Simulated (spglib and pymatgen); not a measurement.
Space group Pbam (No. 55); a = 8.3177 Å, b = 18.7298 Å, c = 3.8217 Å, α = β = γ = 90.00°

| atom | site | symmetry | x | y | z |
|---|---|---|---|---|---|
| Pr | 4g | ..m | 0.1176 | 0.4157 | 0.0000 |
| Pr | 4g | ..m | 0.2412 | 0.2223 | 0.0000 |
| Pr | 2a | ..2/m | 0.0000 | 0.0000 | 0.0000 |
| In | 4h | ..m | 0.4321 | 0.3504 | 0.5000 |
| In | 4h | ..m | 0.2891 | 0.0711 | 0.5000 |
| Pt | 4h | ..m | 0.0177 | 0.3038 | 0.5000 |

Question: List all atoms of the conventional cell.

Answer: 22 atoms, in fractional coordinates:

| atom | x | y | z |
|---|---|---|---|
| Pr | 0.1176 | 0.4157 | 0.0000 |
| Pr | 0.3824 | 0.9157 | 0.0000 |
| Pr | 0.6176 | 0.0843 | 0.0000 |
| Pr | 0.8824 | 0.5843 | 0.0000 |
| Pr | 0.2412 | 0.2223 | 0.0000 |
| Pr | 0.2588 | 0.7223 | 0.0000 |
| Pr | 0.7412 | 0.2777 | 0.0000 |
| Pr | 0.7588 | 0.7777 | 0.0000 |
| Pr | 0.0000 | 0.0000 | 0.0000 |
| Pr | 0.5000 | 0.5000 | 0.0000 |
| In | 0.0679 | 0.8504 | 0.5000 |
| In | 0.4321 | 0.3504 | 0.5000 |
| In | 0.5679 | 0.6496 | 0.5000 |
| In | 0.9321 | 0.1496 | 0.5000 |
| In | 0.2109 | 0.5711 | 0.5000 |
| In | 0.2891 | 0.0711 | 0.5000 |
| In | 0.7109 | 0.9289 | 0.5000 |
| In | 0.7891 | 0.4289 | 0.5000 |
| Pt | 0.0177 | 0.3038 | 0.5000 |
| Pt | 0.4823 | 0.8038 | 0.5000 |
| Pt | 0.5177 | 0.1962 | 0.5000 |
| Pt | 0.9823 | 0.6962 | 0.5000 |

Coordinates from mp-1209726 of the Materials Project (computed, not measured). (spglib and pymatgen; tolerance 0.01 Å.)
